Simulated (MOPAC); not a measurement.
MOPAC input (PM7):

```
PM7 FORCE THERMO(298,298) PRECISE LET CHARGE=1 GEO-OK AUX(PRECISION=9) THREADS=1
C2H3O2

C    -0.06215209 1    0.68273001 1    0.00921619 1
C    -0.05181907 1   -0.86151595 1   -0.01924410 1
O     0.96622486 1    1.41165734 1    0.08305621 1
H    -1.00207555 1    1.27812965 1   -0.03452741 1
O    -1.11585487 1   -1.39439593 1   -0.09147897 1
H     0.92765095 1   -1.35354820 1    0.02875693 1
H     1.89533729 1    0.94955292 1    0.12867653 1
```

### Question
Which zero-point energy does it print?

### Answer
27.14 kcal/mol, from the harmonic wavenumbers of PM7.
